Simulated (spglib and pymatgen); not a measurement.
# Dy₂(Al₃Ir)₃: one structure

This cell was written in a non-standard basis with a shifted origin.

```
Dy2(Al3Ir)3
1.0
  -10.18307    -1.52763    -6.32837
   -4.04151     6.30183     0.46374
   -3.04855    -1.30565    -8.82562
Al Dy Ir
18 4 6
Cartesian
-10.42671  -0.77524  -8.33292
-13.21677   0.70586 -12.38881
-12.25675  -1.55902 -13.63094
-10.68728   3.52752  -8.64407
 -5.88629   1.96670  -6.51659
 -6.75867   4.25515  -5.07284
 -6.96231   1.50586  -9.63168
 -8.32938   0.87279  -7.28833
 -5.68266   4.71599  -1.95775
 -2.61018   0.31534  -4.14549
-10.65500   0.19503 -11.42065
 -6.52977  -0.04859  -4.75059
 -8.35982  -0.83237 -10.04861
-14.49866   3.82143 -10.62946
-12.17303   4.49919  -6.49714
 -9.61127   3.98836  -5.52898
 -5.99328  -0.39532  -7.90767
-12.14075   1.16670  -9.27372
-11.66575   3.17374 -11.51218
 -4.88214   2.32127  -3.65747
-11.16228   1.52047  -6.40561
 -7.76283   3.90058  -7.93196
 -2.77745   0.61283  -1.61377
-13.27157   3.29124  -8.45693
-14.79585   2.63842 -12.86974
 -9.55646   1.40297  -9.46086
 -4.30173  -0.03999  -6.02658
 -8.03219   2.05580  -5.04805
```

Question: What is the symmetry of this crystal? Give space group, standard cell and sites.

Answer: Orthorhombic, point group mmm, Pearson symbol oS56; the primitive cell holds 28 atoms. Sites, in one of the equivalent choices of origin:

Space group Cmcm (No. 63); a = 12.9561 Å, b = 7.5622 Å, c = 9.4282 Å, α = β = γ = 90.00°

| atom | site | symmetry | x | y | z |
|---|---|---|---|---|---|
| Dy | 8g | ..m | 0.1615 | 0.1667 | 0.2500 |
| Al | 4c | m2m | 0.0000 | 0.1303 | 0.7500 |
| Al | 16h | 1 | 0.3331 | 0.3315 | 0.0735 |
| Al | 8f | m.. | 0.0000 | 0.3337 | 0.0501 |
| Al | 8g | ..m | 0.3957 | 0.0562 | 0.2500 |
| Ir | 8e | 2.. | 0.3279 | 0.0000 | 0.0000 |
| Ir | 4a | 2/m.. | 0.0000 | 0.0000 | 0.0000 |

Structure: Materials Project mp-1213073, relaxed with DFT. (spglib and pymatgen; tolerance 0.01 Å.)
